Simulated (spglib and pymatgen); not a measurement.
SmEuCuS3 in Pnma

Space group Pnma (No. 62); a = 10.531 Å, b = 3.965 Å, c = 12.805 Å, α = 90.00°, β = 90.00°, γ = 90.00°

| atom | site | symmetry | x | y | z |
|---|---|---|---|---|---|
| Sm | 4c | .m. | 0.0170 | 0.2500 | 0.7359 |
| Eu | 4c | .m. | 0.2846 | 0.2500 | 0.4984 |
| Cu | 4c | .m. | 0.2336 | 0.2500 | 0.2234 |
| S | 4c | .m. | 0.0523 | 0.2500 | 0.1157 |
| S | 4c | .m. | 0.3979 | 0.2500 | 0.0997 |
| S | 4c | .m. | 0.2402 | 0.7500 | 0.3292 |

### Question
Decompose the zone-centre vibrations into irreducible representations and say which are IR or Raman active.

### Answer
Point group mmm, 24 atoms in the primitive cell, 72 modes. Γ = 12Ag + 6B1g + 12B2g + 6B3g + 6Au + 12B1u + 6B2u + 12B3u. Acoustic: B1u + B2u + B3u. IR active: 11B1u + 5B2u + 11B3u. Raman active: 12Ag + 6B1g + 12B2g + 6B3g. Silent: 6Au. (Labels as in phonopy's character tables, standard setting.)

### Question
State what symmetry allows for the dielectric, piezoelectric and elastic tensors.

### Answer
```
Quantity                                                                                Value
------------------------  -------------------------------------------------------------------
Point group                                                                               mmm
Centre of inversion                                                                       yes
Chiral (Sohncke) group                                                                     no
Spontaneous polarisation                                                            forbidden
Dielectric tensor                                       3 independent; non-zero ε11, ε22, ε33
Piezoelectric tensor                                                                 all zero
Elastic tensor            9 independent; non-zero C11, C12, C13, C22, C23, C33, C44, C55, C66
```

(Cartesian frame: a along x, b in the xy plane; Voigt indices.)

Structure: Materials Project mp-1190656, relaxed with DFT. Analysis: spglib and pymatgen, 0.01 Å.
